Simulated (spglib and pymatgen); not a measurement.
Space group Pnma (No. 62); a = 9.747 Å, b = 7.617 Å, c = 13.449 Å, α = β = γ = 90.00°

| atom | site | symmetry | x | y | z |
|---|---|---|---|---|---|
| Rb | 4c | .m. | 0.4817 | 0.2500 | 0.3272 |
| Rb | 4c | .m. | 0.1217 | 0.2500 | 0.5787 |
| Zn | 4c | .m. | 0.2252 | 0.2500 | 0.9230 |
| Br | 4c | .m. | 0.3150 | 0.2500 | 0.0912 |
| Br | 8d | 1 | 0.1773 | 0.0063 | 0.3463 |
| Br | 4c | .m. | 0.0197 | 0.7500 | 0.0882 |

Problem. Decompose the zone-centre vibrations into irreducible representations and say which are IR or Raman active.

Solution. Point group mmm, 28 atoms in the primitive cell, 84 modes. Γ = 13Ag + 8B1g + 13B2g + 8B3g + 8Au + 13B1u + 8B2u + 13B3u. Acoustic: B1u + B2u + B3u. IR active: 12B1u + 7B2u + 12B3u. Raman active: 13Ag + 8B1g + 13B2g + 8B3g. Silent: 8Au. (Labels as in phonopy's character tables, standard setting.)

The structure is the DFT-relaxed one (GGA, GGA+U or r2SCAN) of Materials Project entry mp-570168. (spglib and pymatgen; tolerance 0.01 Å.)
